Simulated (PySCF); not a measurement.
Gas-phase reaction: 4 CHCl + 2 C2H6 = 4 CH2Cl + C4H8 (cyclic)

Energies from PySCF, thermal terms from the rigid-rotor harmonic-oscillator model, ideal gas at 1 bar. † marks an energy on the PBE0/def2-TZVP geometry and frequencies; other levels use their own. MP2 freezes the core. 6-31G* has spherical d functions here. Open shells (unrestricted): CH2Cl (multiplicity 2); the rest are closed-shell singlets. B3LYP is the form with VWN-RPA correlation. CH2Cl: computed as isolated molecules; such fragments, hydroxides, amides, oligomers or adducts are transient or little studied in the gas. MP2 isn't extrapolated to the basis-set limit. Warning, point group unlike the PBE0 one: CH2Cl (HF/6-31G*).

| level | ΔH°(298 K), kJ |
|---|---|
| B3LYP/def2-TZVP† | -634 |
| BLYP/def2-TZVP† | -583 |
| HF/6-31G* | ? |
| HF/def2-TZVP† | ? |
| M06-2X/def2-TZVP† | -652 |
| MP2/def2-SVP† | ? |
| PBE/def2-SVP | -720 |
| PBE0/def2-QZVP† | ? |
| r2SCAN/def2-TZVP† | -742 |
| ωB97X-V/def2-TZVP† | -666 |

### Question
Complete the blanks.

### Answer

- HF/6-31G*, ΔH°(298 K), kJ: -758
- HF/def2-TZVP†, ΔH°(298 K), kJ: -709
- MP2/def2-SVP†, ΔH°(298 K), kJ: -737
- PBE0/def2-QZVP†, ΔH°(298 K), kJ: -728
